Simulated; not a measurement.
**Habitual settings against a tight run: LiCaAl3 (P1, 10 atoms in the cell)**

Self-consistent single point.

```
CELL_PARAMETERS angstrom
      6.93380     0.00000     0.00000
     -3.46690     6.00485     0.00000
      0.00000     0.00000     5.24378
ATOMIC_POSITIONS crystal
  Li 0.99902 0.00129 0.25137
  Li 0.99997 0.00285 0.74821
  Ca 0.33404 0.66230 0.25674
  Ca 0.66727 0.33703 0.75321
  Al 0.77870 0.18162 0.24764
  Al 0.22037 0.81466 0.74511
  Al 0.59439 0.77713 0.74813
  Al 0.40328 0.21790 0.25013
  Al 0.82060 0.60163 0.25118
  Al 0.18238 0.40358 0.74830
```

Level of theory: PBEsol, default PAW files made with PBE (plane waves).

Base settings: basis.ecutwfc = 420 eV; kpoints.mp_grid.grid = 5 5 6; kpoints.mp_grid.shift = 0.5 0.5 0.5; hamiltonian.xc = pbesol; hamiltonian.pseudopotentials = {kind: paw} (the program's default PAW files); scf.occupations.method = methfessel_paxton; scf.occupations.width = 0.1 eV.

Tight run (finer mesh or higher cutoff; not a proven limit): basis.ecutwfc: 420 eV → 590 eV; kpoints.mp_grid.grid: 5 5 6 → 7 7 9; scf.convergence.dr2_threshold: default (1e-07 eV) → 1e-09 eV. It gave Fermi level (on the code's own zero) 5.39 eV; pressure -0.51 GPa; largest force (vector length) 0.351 eV/Å.

Quick runs, as changes from the base:
- A: the base itself
- B: basis.ecutwfc: 420 eV → 210 eV; kpoints.mp_grid.grid: 5 5 6 → 2 2 2
- C: basis.ecutwfc: 420 eV → 295 eV; kpoints.mp_grid.grid: 5 5 6 → 4 4 4; hamiltonian.xc: pbesol → lda; scf.occupations.method: methfessel_paxton → gaussian; scf.occupations.width: 0.1 eV → 0.272 eV; scf.convergence.dr2_threshold: default (1e-07 eV) → 0.0001 eV [LDA (PW92)]
- D: kpoints.mp_grid.grid: 5 5 6 → 4 4 4

Energies are extrapolated to zero smearing width, which holds to low order in the width alone.

Dashes: energy of C, another energy zero.

† marks runs with another functional, U, potentials or spin treatment: their distance from the tight run is not a convergence error alone.

The count of work is k-points × plane waves × bands × iterations; it is no time. 

Pressures in the table are the program's without its Pulay estimate, at a fixed set of plane waves; the tight run's value above holds the estimate.

The starting cell comes from a database of computed structures (which also holds hypothetical and non-ambient phases and stackings), without a prior relaxation at this level. Its atoms were displaced at random from the sites of space group no. 176.

```csv
run,energy less tight (meV/atom),pressure less tight (GPa),largest miss in a force vector (eV/Å),count of work / tight
A,0.5,-0.06,0.058,0.15
B,305.5,-10.70,0.233,0.0034
C†,–,-2.28,0.088,0.038
D,8.0,0.08,0.070,0.065
```

Among the runs at the tight run's level, the energy misses run from 0.5 to 305.5 meV/atom.

Left out of this page: 2 runs of the series outside the window shown, repeating another row's setting, or not comparable.

Keys are those of the program.
